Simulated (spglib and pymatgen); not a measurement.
Space group Cmcm (No. 63); a = 3.202 Å, b = 9.834 Å, c = 4.035 Å, α = 90.00°, β = 90.00°, γ = 90.00°

```
atom  site  symmetry       x       y       z
----  ----  --------  ------  ------  ------
Hf      4c       m2m  0.0000  0.1390  0.7500
Ni      4c       m2m  0.0000  0.5842  0.2500
```

Which reflections appear in the electron diffraction pattern down [100]?

one of each Friedel pair, out to 0.85 1/Å (kinematic intensities, thin crystal, no double diffraction; above 0.5 % of the strongest):

| hkl | g (1/Å) | d (Å) | I (%) |
|---|---|---|---|
| 020 | 0.203 | 4.917 | 0.9 |
| 021 | 0.321 | 3.119 | 23 |
| 0 2 -1 | 0.321 | 3.119 | 23 |
| 040 | 0.407 | 2.458 | 87 |
| 041 | 0.476 | 2.099 | 29 |
| 0 4 -1 | 0.476 | 2.099 | 29 |
| 002 | 0.496 | 2.017 | 100 |
| 042 | 0.641 | 1.560 | 40 |
| 0 4 -2 | 0.641 | 1.560 | 40 |
| 061 | 0.659 | 1.518 | 19 |
| 0 6 -1 | 0.659 | 1.518 | 19 |
| 023 | 0.771 | 1.297 | 5.6 |
| 0 2 -3 | 0.771 | 1.297 | 5.6 |
| 080 | 0.814 | 1.229 | 4.9 |
| 043 | 0.848 | 1.180 | 9.7 |
| 0 4 -3 | 0.848 | 1.180 | 9.7 |

Coordinates from mp-1018056 of the Materials Project (computed, not measured). Analysis: spglib and pymatgen, 0.01 Å.
